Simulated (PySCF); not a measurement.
Gas-phase reaction: GaF + IF5 ⇌ GaI + 6 F

Computed with PySCF (xtb for GFN2) and rigid-rotor harmonic-oscillator thermochemistry at 1 bar. † marks an energy on the PBE0/def2-TZVP geometry and frequencies; other levels use their own. MP2 and CCSD(T) freeze the core. Open shells (unrestricted): F (multiplicity 2, electronic degeneracy 6); the rest are closed-shell singlets. GFN2 has no spin-polarisation term. Spin-orbit splitting is ignored; it lowers the true energy and changes the entropy of F. I: scalar-relativistic def2 core potential, no spin-orbit coupling. Ga: all electrons, no relativistic terms. MP2 isn't extrapolated to the basis-set limit; its ΔH°(298 K) is 1353.5 kJ in def2-SVP and 1614.9 kJ in def2-TZVPP. CCSD(T) isn't extrapolated to the basis-set limit; its ΔH°(298 K) is 1197.1 kJ in def2-SVP and 1460.4 kJ in def2-TZVPP. The harmonic model lacks anharmonicity and excited electronic states, which grow with temperature; levels with a mode under 35 cm⁻¹ are left out.

ΔH° and ΔS° at 298 K: CCSD(T)/def2-TZVPP† 1460 kJ, 657 J/K; GFN2-xTB 1497 kJ, 623 J/K; MP2/def2-TZVPP† 1615 kJ, 657 J/K; PBE/def2-SVP 1659 kJ, 646 J/K.

With the heat capacities included, give log10 K (1 bar) at 500, 600, 800, 1400, 1600 K from CCSD(T)/def2-TZVPP†, GFN2-xTB, MP2/def2-TZVPP†, PBE/def2-SVP.


| T (K) | CCSD(T)/def2-TZVPP† | GFN2-xTB | MP2/def2-TZVPP† | PBE/def2-SVP |
|---|---|---|---|---|
| 500 | -118.1 | -123.8 | -134.3 | -139.5 |
| 600 | -92.7 | -97.7 | -106.1 | -110.5 |
| 800 | -60.8 | -65.1 | -70.9 | -74.4 |
| 1400 | -19.9 | -23.3 | -25.6 | -27.9 |
| 1600 | -13.1 | -16.4 | -18.1 | -20.2 |
